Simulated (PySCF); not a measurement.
Gas-phase reaction: (H2SiO)3 + 3 H2O + 2 O3 → 3 Si(OH)4

Computed with PySCF (xtb for GFN2) and rigid-rotor harmonic-oscillator thermochemistry at 1 bar. † marks an energy on the PBE0/def2-TZVP geometry and frequencies; other levels use their own. MP2 freezes the core. 6-31G* has spherical d functions here. All species are closed-shell singlets. B3LYP is the form with VWN-RPA correlation. (H2SiO)3: computed as isolated molecules; such fragments, hydroxides, amides, oligomers or adducts are transient or little studied in the gas. MP2 isn't extrapolated to the basis-set limit; its ΔH°(298 K) is -2244.8 kJ in def2-SVP and -2396.0 kJ in def2-TZVPP. The harmonic model lacks anharmonicity and excited electronic states, which grow with temperature; levels with a mode under 35 cm⁻¹ are left out. Strong static correlation: O3. Internal rotation in Si(OH)4 is treated as a harmonic vibration of one conformer, which makes the entropy rough. Soft modes under 120 cm⁻¹ make the harmonic entropy rough for (H2SiO)3.

```tsv
level	ΔE electronic, kJ	ΔH°(298 K), kJ	ΔS°(298 K), J/K	ΔG°(1200 K), kJ
B3LYP/6-31G*	-2227	-2170	-417	-1707
GFN2-xTB	-2126	-2066	-396	-1624
HF/6-31G*	-2624	-2569	-411	-2117
MP2/def2-TZVPP†	-2455	-2396	-405	-1950
PBE/def2-SVP	-2120	-2061	-409	-1609
PBE0/def2-SVP†	-2334	-2275	-405	-1829
PBE0/def2-TZVP	-2410	-2351	-405	-1905
r2SCAN/def2-TZVP†	-2390	-2330	-405	-1884
ωB97X-V/def2-TZVP†	-2430	-2370	-405	-1924
```
ΔH° is lowest at HF/6-31G* and highest at PBE/def2-SVP. No reference value is set beside these.
